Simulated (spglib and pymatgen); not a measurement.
```
CELL_PARAMETERS angstrom
     -4.09505     4.09505     3.43437
      4.09505    -4.09505     3.43437
      4.09505     4.09505    -3.43437
ATOMIC_POSITIONS crystal
  Tl 0.50000 0.00000 0.50000
  Tl 0.00000 0.50000 0.50000
  Si 0.00000 0.00000 0.00000
  Hg 0.50000 0.50000 0.00000
  Se 0.95525 0.63631 0.00000
  Se 0.36369 0.36369 0.31894
  Se 0.63631 0.95525 0.00000
  Se 0.04475 0.04475 0.68106
```

**Question.** Give it as an XYZ file.

**Answer.** 
```xyz
8
Lattice="-4.0950 4.0950 3.4344 4.0950 -4.0950 3.4344 4.0950 4.0950 -3.4344" Properties=species:S:1:pos:R:3 pbc="T T T"
Tl     0.0000     4.0950     0.0000
Tl     4.0950     0.0000     0.0000
Si     0.0000     0.0000     0.0000
Hg     0.0000     0.0000     3.4344
Se    -1.3061     1.3061     5.4660
Se     1.3061     1.3061     1.4027
Se     1.3061    -1.3061     5.4660
Se     2.7890     2.7890    -2.0316
```

Structure: Materials Project mp-1079426, relaxed with DFT. Analysis: spglib and pymatgen, 0.01 Å.
